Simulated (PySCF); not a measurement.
A structure optimised at r2SCAN-D4/def2-SVP, used in a PySCF frequency run:

```xyz
4

Si     0.0000     0.0000     0.6383
Br     1.8271     1.0549    -0.0851
Br    -1.8271     1.0549    -0.0851
Br     0.0000    -2.1098    -0.0851
```
Charge 0, spin multiplicity 2.

Problem. Write its SMILES, formula and point group.

Solution. Br[Si](Br)Br, Br3Si, C3v

Problem. What are its rotational constants (standard atomic weights)?

Solution. 0.92448, 0.92448, 0.47364 GHz
